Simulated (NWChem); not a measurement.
Molecule: C3H5BF2; SMILES C=CCB(F)F

Results from NWChem. Each level has its own optimisation; frequencies are unscaled. Brackets give each atom's bonded neighbours. One conformer.

| level | r B–C (Å) | r B–F (Å) | r C–C [C(BCHH)–C(CCH)] (Å) | r C–C [C(CCH)–C(CHH)] (Å) | highest harmonic frequency (cm⁻¹) | lowest (cm⁻¹) | zero-point energy (kcal/mol) | dipole (D) |
|---|---|---|---|---|---|---|---|---|
| Hartree-Fock/STO-3G | 1.596 | 1.306 | 1.524 | 1.309 | 3810 | 18 | 59.4 | 0.45 |
| B3LYP/3-21G | 1.564 | 1.353 | 1.516 | 1.331 | 3233 | 33 | 50.8 | 1.53 |
| PBE0/def2-SVP | 1.566 | 1.321 | 1.496 | 1.334 | 3262 | 38 | 50.3 | 1.31 |
